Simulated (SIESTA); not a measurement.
Band structure of Al2Cu (P1, 3 atoms in the cell).

```
Al2Cu
1.0
    4.10518     0.00000     0.00000
    0.00000     4.10518     0.00000
    0.00000     0.00000     2.89131
Al Cu
2 1
Direct
  0.51385   0.00099   0.48325
  0.97680   0.52051   0.50282
  0.00935   0.97850   0.01393
```

Computed with LDA PW92, numerical atomic orbitals DZP, PseudoDojo LDA standard norm-conserving potentials (rewritten from UPF to PSML) (SIESTA).

Settings: XC.functional = LDA; XC.authors = PW92; potentials = PseudoDojo LDA standard; PAO.BasisSize = DZP; PAO.EnergyShift = 0.01 Ry; MeshCutoff = 300 Ry; kgrid.MonkhorstPack = 7 7 10; OccupationFunction = MP; OccupationMPOrder = 0; ElectronicTemperature = 1160.45 K; MaxSCFIterations = 150; SCF.Mixer.Method = Broyden; SCF.Mixer.Weight = 0.2; SCF.Mixer.History = 8.

The starting cell comes from a database of computed structures (which also holds hypothetical and non-ambient phases and stackings), without a prior relaxation at this level. Its atoms were displaced at random from the sites of space group no. 123. Spin polarisation is off. Values carry the incompleteness of an atom-centred basis.

Levels in eV from the Fermi level, bands 10 to 15:
| point | 10 | 11 | 12 | 13 | 14 | 15 |
|---|---|---|---|---|---|---|
| Γ | -4.21 | -2.30 | -2.24 | -0.10 | 0.93 | 6.16 |
| X | -4.27 | -4.20 | -1.00 | 1.47 | 1.98 | 2.17 |
| M | -4.27 | -4.26 | -4.22 | -2.37 | 8.67 | 8.79 |
| Z | -4.13 | -3.08 | 2.35 | 2.45 | 2.56 | 3.01 |
| R | -4.25 | -2.92 | -2.48 | -1.71 | 3.76 | 4.09 |
| A | -3.41 | -2.19 | -2.06 | -0.87 | -0.84 | -0.12 |

Bands cross the Fermi level along this path, so the cell is metallic at this level.

Higher empty bands are left out: an atom-centred basis made for the valence describes them poorly.
